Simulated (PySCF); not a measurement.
Gas-phase reaction: 3 SiH₂F₂ + 2 SiHF → 4 SiHF₂ + SiH₄

Energies from PySCF, thermal terms from the rigid-rotor harmonic-oscillator model, ideal gas at 1 bar. † marks an energy on the PBE0/def2-TZVP geometry and frequencies; other levels use their own. MP2 freezes the core. 6-31G* has spherical d functions here. Open shells (unrestricted): SiHF₂ (multiplicity 2); the rest are closed-shell singlets. B3LYP is the form with VWN-RPA correlation. SiHF, SiHF₂: computed as isolated molecules; such fragments, hydroxides, amides, oligomers or adducts are transient or little studied in the gas. MP2 isn't extrapolated to the basis-set limit; its ΔH°(298 K) is 285.1 kJ in def2-SVP and 282.7 kJ in def2-TZVPP. The harmonic model lacks anharmonicity and excited electronic states, which grow with temperature; levels with a mode under 35 cm⁻¹ are left out.

ΔH° and ΔS° at 298 K: B3LYP/6-31G* 289 kJ, 28 J/K; B3LYP/def2-TZVP† 279 kJ, 27 J/K; MP2/def2-TZVPP† 283 kJ, 27 J/K.

### Question
With the heat capacities included, give log10 K (1 bar) at 600, 1000, 1600, 2000, 2500 K from B3LYP/6-31G*, B3LYP/def2-TZVP†, MP2/def2-TZVPP†.

### Answer
```
T (K)  B3LYP/6-31G*  B3LYP/def2-TZVP†  MP2/def2-TZVPP†
-----  ------------  ----------------  ---------------
600           -23.6             -22.8            -23.1
1000          -13.5             -13.0            -13.2
1600           -7.8              -7.5             -7.6
2000           -5.8              -5.7             -5.8
2500           -4.3              -4.2             -4.3
```
